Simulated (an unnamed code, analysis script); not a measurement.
## Easy axis and orbital moments of LaCo2P2

Aim: the energy of LaCo2P2 against the direction of its moments, and how it hangs on mesh and method.

Calculated with the unnamed code; PBE, PAW set soft_2.

The experiments to compare with:

For LaCo2P2, tetragonal ThCr2Si2-type (polycrystalline, earlier study), “Co-existence of short- and long-range magnetic order in LaCo2P2” (2021, arxiv:2107.02560) quotes earlier work: moment (ordered moment per Co, perpendicular to [001]) 0.44 ± 0.03 μB [Literature value from an earlier neutron study; in-plane direction not resolved by powder …].

Most raw output is cut from this account.

In doubt: warnings of the run leave room for a lower electronic state (steps 4, 5), so energies may not be the lowest and differences between runs may mislead.

## 1. Set-up

It takes space group I4/mmm (No. 139, tetragonal). The conventional cell has a = 3.800 Å, b = 3.800 Å, c = 11.014 Å, α = 90.00°, β = 90.00°, γ = 90.00°. La has 8 P at 3.15 Å and 8 Co at 3.35 Å nearest. Nearest to Co lie 4 P at 2.20 Å and 4 Co at 2.69 Å and 4 La at 3.35 Å. Nearest to P lie 4 Co at 2.20 Å and 4 La at 3.15 Å. Farther neighbours are not listed.

The cell comes from the Materials Project, a database of computed structures, and the real compound, where it exists, may take another one.

The cell of this run holds 5 atoms, 2 of them with a starting moment; values «a cell» refer to the cell of the run in question.

## 2. Collinear start 1: ferro ++

The order that a run ends on hangs on its start, so several orders are typed, some in doubled cells, and the lowest is carried on. The program's own search can turn an unstable start over.

Contents of input.yaml:

```yaml
crystal:
  lattice:
    - [-1.9001893235, 1.9001893235, 5.5070500327]
    - [1.9001893235, -1.9001893235, 5.5070500327]
    - [1.9001893235, 1.9001893235, -5.5070500327]
  atoms:
    - { symbol: La, position: [0.0, 0.0, 0.0] }
    - { symbol: Co, position: [0.75, 0.25, 0.5], spin: 2.0 }
    - { symbol: Co, position: [0.25, 0.75, 0.5], spin: 2.0 }
    - { symbol: P, position: [0.35034909, 0.35034909, 0.0] }
    - { symbol: P, position: [0.64965091, 0.64965091, 0.0] }
magnetization:
  spin_polarized: true
kpoints:
  mp_grid: { grid: [10, 10, 10] }
hamiltonian:
  xc: pbe
scf:
  occupations: { method: fermi_dirac, width: 0.05 }
  max_iter: 120
  convergence: { dr2_threshold: 1.0e-08 }
output:
  write_density: true
  write_potential: true
  elf: true
  volumetric_format: npy
```

Started as:

```sh
dft run input.yaml --threads 1 --pin off --max-ram 4096MiB --backend cpu --events-out ev --progress --plain --runs-dir out
```

The job ended after 64 s (1 thread of Arm Neoverse V1, shared host; peak memory 0.72 GiB).

It ends ferromagnetic, with 0.519 μB on the largest site.

## 3. Collinear start 2: antiferro +-

A self-consistent run from these starting moments shows which magnetic state they lead to.

input.yaml, the sections that differ from step 2:

```yaml
crystal:
  lattice:
    - [-1.9001893235, 1.9001893235, 5.5070500327]
    - [1.9001893235, -1.9001893235, 5.5070500327]
    - [1.9001893235, 1.9001893235, -5.5070500327]
  atoms:
    - { symbol: La, position: [0.0, 0.0, 0.0] }
    - { symbol: Co, position: [0.75, 0.25, 0.5], spin: 2.0 }
    - { symbol: Co, position: [0.25, 0.75, 0.5], spin: -2.0 }
    - { symbol: P, position: [0.35034909, 0.35034909, 0.0] }
    - { symbol: P, position: [0.64965091, 0.64965091, 0.0] }
# magnetization, kpoints, hamiltonian, scf: as in step 2
# output: removed
```

Elapsed: 2.2 min, on 1 thread; peak memory 0.66 GiB.

It ends ferromagnetic, with 0.519 μB on the largest site.

## 4. Collinear start 3: antiferro q=(0,0,1/2) +--+

The density is converged from the given moments; the state reached depends on that start.

Contents of input.yaml:

```yaml
crystal:
  lattice:
    - [-1.9001893235, 1.9001893235, 5.5070500327]
    - [1.9001893235, -1.9001893235, 5.5070500327]
    - [3.800378647, 3.800378647, -11.0141000654]
  atoms:
    - { symbol: La, position: [0.0, 0.0, 0.0] }
    - { symbol: La, position: [0.0, 0.0, 0.5] }
    - { symbol: Co, position: [0.75, 0.25, 0.25], spin: 2.0 }
    - { symbol: Co, position: [0.75, 0.25, 0.75], spin: -2.0 }
    - { symbol: Co, position: [0.25, 0.75, 0.25], spin: -2.0 }
    - { symbol: Co, position: [0.25, 0.75, 0.75], spin: 2.0 }
    - { symbol: P, position: [0.35034909, 0.35034909, 0.0] }
    - { symbol: P, position: [0.35034909, 0.35034909, 0.5] }
    - { symbol: P, position: [0.64965091, 0.64965091, 0.0] }
    - { symbol: P, position: [0.64965091, 0.64965091, 0.5] }
magnetization:
  spin_polarized: true
kpoints:
  mp_grid: { grid: [10, 10, 5] }
hamiltonian:
  xc: pbe
scf:
  occupations: { method: fermi_dirac, width: 0.05 }
  max_iter: 120
  convergence: { dr2_threshold: 1.0e-08 }
```

Wall time 4.2 min (1 thread); peak memory 2.1 GiB.

It ends antiferromagnetic, with 0.366 μB on the largest site.

## 5. Collinear start 4: antiferro q=(0,0,1/2) +-+-

input.yaml: that of step 4 with these lines changed.

```diff
@@ -10,4 +10,4 @@
     - { symbol: Co, position: [0.75, 0.25, 0.75], spin: -2.0 }
-    - { symbol: Co, position: [0.25, 0.75, 0.25], spin: -2.0 }
-    - { symbol: Co, position: [0.25, 0.75, 0.75], spin: 2.0 }
+    - { symbol: Co, position: [0.25, 0.75, 0.25], spin: 2.0 }
+    - { symbol: Co, position: [0.25, 0.75, 0.75], spin: -2.0 }
     - { symbol: P, position: [0.35034909, 0.35034909, 0.0] }
```

Run time: 10 min. Hardware: 1 thread; peak memory 1.7 GiB.

It ends antiferromagnetic, with 0.365 μB on the largest site.

## 6. The collinear states

| typed order | atoms | final state | energy (meV/atom) | largest moment (μB) |
| --- | --- | --- | --- | --- |
| ferro ++ | 5 | ferromagnetic | 0.00 | 0.52 |
| antiferro +- | 5 | ferromagnetic | 0.00 | 0.52 |
| antiferro q=(0,0,1/2) +--+ | 10 | antiferromagnetic | 8.80 | 0.37 |
| antiferro q=(0,0,1/2) +-+- | 10 | antiferromagnetic | 8.81 | 0.37 |

The session goes on from the lowest state with moments found, typed ferro ++.

Spin moment in the atom's sphere by atom:

```
atom  spin moment in the atom's sphere (μB)
 La1                                  0.009
 Co2                                  0.519
 Co3                                  0.519
  P4                                  0.008
  P5                                  0.008
```

Tables count atoms from 1; parts of the log count from 0.

## 7. Mesh refined

Levels at the Fermi energy are partly filled, so moments and energy differences can hang on the k-mesh, and the state is solved again on a denser one.

input.yaml, the sections that differ from step 5:

```yaml
crystal:
  lattice:
    - [-1.9001893235, 1.9001893235, 5.5070500327]
    - [1.9001893235, -1.9001893235, 5.5070500327]
    - [1.9001893235, 1.9001893235, -5.5070500327]
  atoms:
    - { symbol: La, position: [0.0, 0.0, 0.0] }
    - { symbol: Co, position: [0.75, 0.25, 0.5], spin: 0.52 }
    - { symbol: Co, position: [0.25, 0.75, 0.5], spin: 0.52 }
    - { symbol: P, position: [0.35034909, 0.35034909, 0.0] }
    - { symbol: P, position: [0.64965091, 0.64965091, 0.0] }
kpoints:
  mp_grid: { grid: [14, 14, 14] }
basis:
  ecutwfc: 420.0
checkpoint:
  read: start
  write: ck
  compress: false
  write_wavefunctions: false
  write_every: 100000
# magnetization, hamiltonian, scf: as in step 5
```

Started as:

```sh
dft run input.yaml --threads 4 --pin off --max-ram 16384MiB --backend cpu --events-out ev --progress --plain --runs-dir out
```

Run time: 23 s. Hardware: 4 threads; peak memory 1.1 GiB; 90 s of CPU time.

Spin moment in the atom's sphere by atom:

| atom | spin moment in the atom's sphere (μB) |
| --- | --- |
| La1 | 0.007 |
| Co2 | 0.511 |
| Co3 | 0.511 |
| P4 | 0.007 |
| P5 | 0.007 |

The run ends ferromagnetic, with a net moment of 1.05 μB a cell.

The folder named start holds the saved collinear state.

## 8. Moments along [001], mesh 10×10×10

Spin–orbit coupling ties the moments to the lattice. One self-consistent run is made for each direction, alike in all else, and the energies are subtracted.

input.yaml, the sections that differ from step 7:

```yaml
crystal:
  lattice:
    - [-1.9001893235, 1.9001893235, 5.5070500327]
    - [1.9001893235, -1.9001893235, 5.5070500327]
    - [1.9001893235, 1.9001893235, -5.5070500327]
  atoms:
    - { symbol: La, position: [0.0, 0.0, 0.0] }
    - { symbol: Co, position: [0.75, 0.25, 0.5], spin: 0.51, spin_axis: [0.0, 0.0, 1.0] }
    - { symbol: Co, position: [0.25, 0.75, 0.5], spin: 0.51, spin_axis: [0.0, 0.0, 1.0] }
    - { symbol: P, position: [0.35034909, 0.35034909, 0.0] }
    - { symbol: P, position: [0.64965091, 0.64965091, 0.0] }
kpoints:
  mp_grid: { grid: [10, 10, 10] }
magnetization:
  noncollinear: true
  spin_orbit: true
output:
  hubbard: { sites: [{ species: Co, l: d }] }
  write_density: true
  write_potential: true
  elf: true
  volumetric_format: npy
# hamiltonian, scf, basis, checkpoint: as in step 7
```

Started as:

```sh
dft run input.yaml --threads 1 --pin off --max-ram 4096MiB --backend cpu --events-out ev --progress --plain --runs-dir out
```

Run time: 4.4 min. Hardware: 1 thread; peak memory 1.3 GiB.

It ends ferromagnetic, with 0.516 μB on the largest site. The orbital moment of Co no. 2 has a size of 0.014 μB.

Orbital moment of the d or f shell by atom:

```
atom  x (μB)  y (μB)  z (μB)    size
 Co2  0.0000  0.0000  0.0145  0.0145
 Co3  0.0000  0.0000  0.0145  0.0145
```

## 9. Moments along [100], mesh 10×10×10

input.yaml, the sections that differ from step 8:

```yaml
crystal:
  lattice:
    - [-1.9001893235, 1.9001893235, 5.5070500327]
    - [1.9001893235, -1.9001893235, 5.5070500327]
    - [1.9001893235, 1.9001893235, -5.5070500327]
  atoms:
    - { symbol: La, position: [0.0, 0.0, 0.0] }
    - { symbol: Co, position: [0.75, 0.25, 0.5], spin: 0.51, spin_axis: [1.0, 0.0, 0.0] }
    - { symbol: Co, position: [0.25, 0.75, 0.5], spin: 0.51, spin_axis: [1.0, 0.0, 0.0] }
    - { symbol: P, position: [0.35034909, 0.35034909, 0.0] }
    - { symbol: P, position: [0.64965091, 0.64965091, 0.0] }
output:
  hubbard: { sites: [{ species: Co, l: d }] }
# kpoints, hamiltonian, scf, basis, magnetization, checkpoint: as in step 8
```

Run time: 6.3 min. Hardware: 1 thread; peak memory 1.7 GiB.

It ends ferromagnetic, with 0.516 μB on the largest site. The orbital moment of Co no. 2 has a size of 0.0092 μB.

## 10. Moments along [110], mesh 10×10×10

input.yaml, the sections that differ from step 9:

```yaml
crystal:
  lattice:
    - [-1.9001893235, 1.9001893235, 5.5070500327]
    - [1.9001893235, -1.9001893235, 5.5070500327]
    - [1.9001893235, 1.9001893235, -5.5070500327]
  atoms:
    - { symbol: La, position: [0.0, 0.0, 0.0] }
    - { symbol: Co, position: [0.75, 0.25, 0.5], spin: 0.51, spin_axis: [0.707107, 0.707107, 0.0] }
    - { symbol: Co, position: [0.25, 0.75, 0.5], spin: 0.51, spin_axis: [0.707107, 0.707107, 0.0] }
    - { symbol: P, position: [0.35034909, 0.35034909, 0.0] }
    - { symbol: P, position: [0.64965091, 0.64965091, 0.0] }
# kpoints, hamiltonian, scf, basis, magnetization, output, checkpoint: as in step 9
```

The job ended after 6.3 min (1 thread; peak memory 1.7 GiB).

It ends ferromagnetic, with 0.516 μB on the largest site. The orbital moment of Co no. 2 has a size of 0.0092 μB.

## 11. Moments along [001], mesh 14×14×14

The anisotropy is a small difference of large sums over k, so the mesh is changed to 14×14×14.

input.yaml, the sections that differ from step 10:

```yaml
crystal:
  lattice:
    - [-1.9001893235, 1.9001893235, 5.5070500327]
    - [1.9001893235, -1.9001893235, 5.5070500327]
    - [1.9001893235, 1.9001893235, -5.5070500327]
  atoms:
    - { symbol: La, position: [0.0, 0.0, 0.0] }
    - { symbol: Co, position: [0.75, 0.25, 0.5], spin: 0.51, spin_axis: [0.0, 0.0, 1.0] }
    - { symbol: Co, position: [0.25, 0.75, 0.5], spin: 0.51, spin_axis: [0.0, 0.0, 1.0] }
    - { symbol: P, position: [0.35034909, 0.35034909, 0.0] }
    - { symbol: P, position: [0.64965091, 0.64965091, 0.0] }
kpoints:
  mp_grid: { grid: [14, 14, 14] }
# hamiltonian, scf, basis, magnetization, output, checkpoint: as in step 10
```

The job ended after 8.7 min (1 thread; peak memory 2.1 GiB).

It ends ferromagnetic, with 0.509 μB on the largest site. The orbital moment of Co no. 2 has a size of 0.015 μB.

The spin–orbit runs not shown (2) differ from those above in the direction alone.

## 12. Levels side by side

Directions (Cartesian, up to a sign that does not matter): [001] = (0, 0, 1); [100] = (1, 0, 0); [110] = (0.707, 0.707, 0).

Energies by direction:

```
         method  basis      mesh  smearing (eV)  E [001] (meV/cell)  E [100] (meV/cell)  E [110] (meV/cell)  cost of the runs that converged (core minutes)
self-consistent    PAW  10x10x10           0.05                   0             -0.1215             -0.1219                                           17.07
self-consistent    PAW  14x14x14           0.05                   0             -0.1526             -0.1527                                           38.64
```

Atoms are numbered from 1 in the order of the input (the log counts from 0); those that repeat these sizes, with either sign, are left out. Spin and orbital moments of the d and f shells:

```
         method  basis      mesh  direction      atom  shell spin along it (μB)  orbital moment along it (μB)
self-consistent    PAW  10x10x10      [001]  Co no. 2                     0.501                        0.0145
self-consistent    PAW  10x10x10      [100]  Co no. 2                    0.5019                        0.0092
self-consistent    PAW  10x10x10      [110]  Co no. 2                    0.5019                        0.0092
self-consistent    PAW  14x14x14      [001]  Co no. 2                    0.4943                        0.0149
self-consistent    PAW  14x14x14      [100]  Co no. 2                    0.4953                        0.0095
self-consistent    PAW  14x14x14      [110]  Co no. 2                    0.4953                        0.0095
```

## 13. Summary of results

| Quantity | Value |
| --- | --- |
| easy direction among those tried, spin–orbit part | [100] and [110] (alike) |
| hardest less easiest direction, mesh 14x14x14 | 0.153 meV a cell of 5 atoms |
| orbital moment of Co no. 2 along its axis, moments [110] | 0.0095 μB |

**Reading.** The easy direction among those tried is [100] and [110], by 0.153 meV a cell against the hardest one tried, on the mesh 14x14x14. The meshes agree on the spin–orbit part's easy direction. E([100]) − E([001]) runs from -0.153 to -0.121 meV over the levels, while their cost spans 17 to 39 core minutes. The size of the anisotropy is not settled between the levels. On Co no. 2 the orbital moment's part along the typed axis, for moments [110], is parallel to the spin, 1.9 % of it; semilocal functionals tend to give orbital moments of 3d atoms too small. The computed spin is that inside the atom's sphere, and the spin state or order of the run can differ from the sample's. Where the measured value is a saturation moment an atom, the cell's net moment is the closer match: 0.523 μB a magnetic atom. Only a few collinear orders of small cells were compared at the start, and the real order can be another. Magnetic dipole terms are not in these energies. Point dipoles of the size of the site spins, for a spherical sample, add -0.0053 meV for «[100]» and -0.0053 meV for «[110]» against «[001]», which leaves the lowest direction as it is. Energies are free energies at a smearing of 0.05 eV, and with partly filled levels differences shift, at times strongly, as the smearing goes to zero.

Comparison with the measured values:

```
        quantity  measured  spin moment (collinear run)  spin plus orbital moment (spin–orbit run)
moment (Co) (μB)      0.44               0.51 (+16.2 %)                             0.52 (+17.9 %)
```

Measured values from arxiv:2107.02560 (2021).

How well it matches: For the moment, of the levels listed nearest comes spin moment (collinear run) (+16.2 %) and farthest spin plus orbital moment (spin–orbit run) (+17.9 %). No cell relaxation is part of this session.

[Logs and program files are shortened in this print: banners, set-up blocks, solver, clock and traceback lines can be left out without a mark of their own.]

[Logs are printed without paths, hosts, clocks, repeated set-up lines and the standing remarks that a program may print on its own settings, such as how far it seeks lower states.]

[Hosts, paths, dates, database ids (printed as entryN), source tags and the programs' standing remarks are cut or masked in the printed files.]
